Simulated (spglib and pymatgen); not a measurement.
A powder of NdHg3 is hexagonal.

Simulated powder pattern, Cu Kα, λ = 1.54184 Å (kinematic, ideal powder, no thermal factors, no anomalous dispersion; the 18 strongest lines at most, above 1 %, up to 2θ = 90°):

```csv
2θ (°),I/Imax (%)
15.11,2.1
30.48,25
35.47,100
35.85,22
44.70,1.4
47.75,15
54.17,20
63.44,3.1
64.18,18
66.44,16
66.68,22
75.07,3.9
75.98,2.5
84.03,3.0
88.14,2.6
88.80,7.9
```

Index the lines and give the lattice centring and cell parameters.

Centring P, a = 6.7724 Å, b = 6.7724 Å, c = 5.0096 Å, α = 90.00°, β = 90.00°, γ = 120.00°. Lines: 15.11° (1 0 -1 0), 30.48° (2 0 -2 0), 35.47° (2 0 -2 1), 35.85° (0002), 44.70° (2 1 -3 1), 47.75° (2 0 -2 2), 54.17° (2 2 -4 0), 63.44° (4 0 -4 0), 64.18° (2 0 -2 3), 66.44° (4 0 -4 1), 66.68° (2 2 -4 2), 75.07° (4 0 -4 2), 75.98° (0004), 84.03° (2 0 -2 4), 88.14° (4 2 -6 0), 88.80° (4 0 -4 3). The structure behind the pattern has space group P6₃/mmc (No. 194); the lines alone need not fix it.

Coordinates from mp-1186314 of the Materials Project (computed, not measured). (spglib and pymatgen; tolerance 0.01 Å.)
